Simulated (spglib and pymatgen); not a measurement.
Consider the following.

```yaml
crystal:
  lattice:
    - [7.36114, 0.00000, 0.00000]
    - [0.00000, 7.45642, 0.00000]
    - [-3.68246, 0.00000, 6.44712]
  atoms:
    - { symbol: V, position: [0.25950, 0.77540, 0.46280] }
    - { symbol: V, position: [0.74050, 0.22460, 0.53720] }
    - { symbol: V, position: [0.74050, 0.27540, 0.03720] }
    - { symbol: V, position: [0.25950, 0.72460, 0.96280] }
    - { symbol: Co, position: [0.00000, 0.00000, 0.00000] }
    - { symbol: Co, position: [0.00000, 0.50000, 0.50000] }
    - { symbol: P, position: [0.25150, 0.12040, 0.75010] }
    - { symbol: P, position: [0.74850, 0.87960, 0.24990] }
    - { symbol: P, position: [0.74850, 0.62040, 0.74990] }
    - { symbol: P, position: [0.25150, 0.37960, 0.25010] }
    - { symbol: O, position: [0.23010, 0.66080, 0.72870] }
    - { symbol: O, position: [0.76990, 0.33920, 0.27130] }
    - { symbol: O, position: [0.76990, 0.16080, 0.77130] }
    - { symbol: O, position: [0.23010, 0.83920, 0.22870] }
    - { symbol: O, position: [0.44100, 0.24380, 0.86650] }
    - { symbol: O, position: [0.55900, 0.75620, 0.13350] }
    - { symbol: O, position: [0.55900, 0.74380, 0.63350] }
    - { symbol: O, position: [0.44100, 0.25620, 0.36650] }
    - { symbol: O, position: [0.27250, 0.49450, 0.09020] }
    - { symbol: O, position: [0.72750, 0.50550, 0.90980] }
    - { symbol: O, position: [0.72750, 0.99450, 0.40980] }
    - { symbol: O, position: [0.27250, 0.00550, 0.59020] }
    - { symbol: O, position: [0.94340, 0.75440, 0.35530] }
    - { symbol: O, position: [0.05660, 0.24560, 0.64470] }
    - { symbol: O, position: [0.05660, 0.25440, 0.14470] }
    - { symbol: O, position: [0.94340, 0.74560, 0.85530] }
    - { symbol: O, position: [0.78060, 0.00480, 0.09830] }
    - { symbol: O, position: [0.21940, 0.99520, 0.90170] }
    - { symbol: O, position: [0.21940, 0.50480, 0.40170] }
    - { symbol: O, position: [0.78060, 0.49520, 0.59830] }
```

### Question
Find the space group, the conventional cell and the occupied Wyckoff positions.

### Answer
Monoclinic, point group 2/m, Pearson symbol mP30; the primitive cell holds 30 atoms. Sites, in one of the equivalent choices of origin:

Space group P2₁/c (No. 14); a = 7.3611 Å, b = 7.4564 Å, c = 7.4247 Å, α = γ = 90.00°, β = 119.73°

```json
[
 {"atom": "V", "site": "4e", "symmetry": "1", "x": "0.7405", "y": "0.2754", "z": "0.0372"},
 {"atom": "Co", "site": "2a", "symmetry": "-1", "x": "0.0000", "y": "0.0000", "z": "0.0000"},
 {"atom": "P", "site": "4e", "symmetry": "1", "x": "0.2515", "y": "0.3796", "z": "0.2501"},
 {"atom": "O", "site": "4e", "symmetry": "1", "x": "0.2301", "y": "0.8392", "z": "0.2287"},
 {"atom": "O", "site": "4e", "symmetry": "1", "x": "0.4410", "y": "0.2562", "z": "0.3665"},
 {"atom": "O", "site": "4e", "symmetry": "1", "x": "0.2725", "y": "0.4945", "z": "0.0902"},
 {"atom": "O", "site": "4e", "symmetry": "1", "x": "0.0566", "y": "0.2544", "z": "0.1447"},
 {"atom": "O", "site": "4e", "symmetry": "1", "x": "0.7806", "y": "0.0048", "z": "0.0983"}
]
```

Structure: Materials Project mp-548753, relaxed with DFT. (spglib and pymatgen; tolerance 0.01 Å.)
